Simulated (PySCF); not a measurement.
Gas-phase reaction: HBNH + 2 NH ⇌ H2BNH2 + N2

Method: PySCF energies (xtb for GFN2) plus ideal-gas RRHO corrections (1 bar). † marks an energy on the PBE0/def2-TZVP geometry and frequencies; other levels use their own. MP2 and CCSD(T) freeze the core. Open shells (unrestricted): NH (multiplicity 3); the rest are closed-shell singlets. GFN2 has no spin-polarisation term. HBNH, H2BNH2: computed as isolated molecules; such fragments, hydroxides, amides, oligomers or adducts are transient or little studied in the gas. MP2 isn't extrapolated to the basis-set limit. CCSD(T) isn't extrapolated to the basis-set limit.

GFN2-xTB gives ΔH°(298 K) = -1033 kJ.

Task: What do MP2/def2-TZVPP†, PBE0/def2-TZVP, CCSD(T)/def2-TZVPP† give?

Result: MP2/def2-TZVPP†: -876 kJ; PBE0/def2-TZVP: -821 kJ; CCSD(T)/def2-TZVPP†: -827 kJ. For scale, ΔH°(298 K) is -1033 kJ at this level, -847 kJ at ωB97M-V/def2-TZVP†, and runs from -1033 to -557 kJ over the 20 levels computed († marks an energy on the PBE0/def2-TZVP geometry).
